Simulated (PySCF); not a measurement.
Gas-phase reaction: 2 AlBr + 4 F₂ ⇌ 2 BrF + Al₂F₆

Method: PySCF energies (xtb for GFN2) plus ideal-gas RRHO corrections (1 bar). S°(298 K) at PBE0/def2-TZVP differs from the NASA 1993 table for Al₂F₆ (+7 J/mol/K); whether the harmonic model or the table's entry is off was not settled. † marks an energy on the PBE0/def2-TZVP geometry and frequencies; other levels use their own. 6-31G* has spherical d functions here. All species are closed-shell singlets. B3LYP is the form with VWN-RPA correlation. Br: all electrons, no relativistic terms. The harmonic model lacks anharmonicity and excited electronic states, which grow with temperature; levels with a mode under 35 cm⁻¹ are left out. Soft modes under 120 cm⁻¹ make the harmonic entropy rough for Al₂F₆.

ΔH° and ΔS° at 298 K: B3LYP/6-31G* -2597 kJ, -440 J/K; B3LYP/def2-TZVP† -2657 kJ, -436 J/K; GFN2-xTB -2651 kJ, -415 J/K.

Task: With the heat capacities included, give log10 K (1 bar) at 500, 1200, 1600, 1800, 2500 K from B3LYP/6-31G*, B3LYP/def2-TZVP†, GFN2-xTB.

Result: 
```json
[
 {"T (K)": "500", "B3LYP/6-31G*": "248.4", "B3LYP/def2-TZVP†": "254.9", "GFN2-xTB": "255.4"},
 {"T (K)": "1200", "B3LYP/6-31G*": "90.8", "B3LYP/def2-TZVP†": "93.7", "GFN2-xTB": "94.4"},
 {"T (K)": "1600", "B3LYP/6-31G*": "62.8", "B3LYP/def2-TZVP†": "65.1", "GFN2-xTB": "65.9"},
 {"T (K)": "1800", "B3LYP/6-31G*": "53.6", "B3LYP/def2-TZVP†": "55.6", "GFN2-xTB": "56.4"},
 {"T (K)": "2500", "B3LYP/6-31G*": "32.9", "B3LYP/def2-TZVP†": "34.5", "GFN2-xTB": "35.3"}
]
```
